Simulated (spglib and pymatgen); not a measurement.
Total pair distribution g(r) of the ideal crystal, all pairs weighted alike, broadened by a Gaussian of σ = 0.08 Å:

```
r (Å) | g(r)
      2.3 |  0.00
      2.4 |  0.05
      2.5 | ### 0.39
      2.6 | ######### 1.16
      2.7 | ################# 2.25
      2.8 | ############################## 3.89
      2.9 | ############################## 3.89
      3.0 | ################## 2.39
      3.1 | #################### 2.62
      3.2 | ####################### 2.96
      3.3 | ########## 1.33
      3.4 | ## 0.25
      3.5 |  0.02
      3.6 |  0.00
      3.7 |  0.00
      3.8 |  0.00
      3.9 |  0.00
      4.0 |  0.00
      4.1 |  0.00
      4.2 |  0.06
      4.3 | ## 0.31
      4.4 | ### 0.44
      4.5 | ####### 0.86
      4.6 | ############### 1.89
      4.7 | ################## 2.35
      4.8 | ##################### 2.75
      4.9 | ################## 2.39
      5.0 | ########## 1.34
      5.1 | ####### 0.97
      5.2 | ####### 0.86
      5.3 | ### 0.36
      5.4 | ### 0.42
      5.5 | ###### 0.78
      5.6 | ####### 0.85
      5.7 | ####### 0.95
      5.8 | ############### 2.01
      5.9 | ################ 2.11
      6.0 | ######### 1.12
```

Q: Pick the candidate that matches the pair distribution.
(A) AlP, P6₃mc (No. 186), a = b = 3.8635 Å, c = 6.3414 Å, α = β = 90.00°, γ = 120.00°
(B) Nb7As4, C2/m (No. 12), a = 15.5662 Å, b = 3.5516 Å, c = 14.3009 Å, α = γ = 90.00°, β = 104.83°
(C) NbI4, Cmc2₁ (No. 36), a = 7.8047 Å, b = 13.7462 Å, c = 14.4806 Å, α = β = γ = 90.00°
(D) Nb2Al, P4₂/mnm (No. 136), a = b = 9.9922 Å, c = 5.1838 Å, α = β = γ = 90.00°

A: D, Nb2Al, P4₂/mnm (No. 136), a = b = 9.9922 Å, c = 5.1838 Å, α = β = γ = 90.00°

Other candidates: NbI4, DFT-relaxed, Materials Project mp-570044; Nb7As4, DFT-relaxed, Materials Project mp-1191483; AlP, DFT-relaxed, Materials Project mp-8880.

Coordinates from mp-18427 of the Materials Project (computed, not measured). By spglib and pymatgen, symprec 0.01 Å.
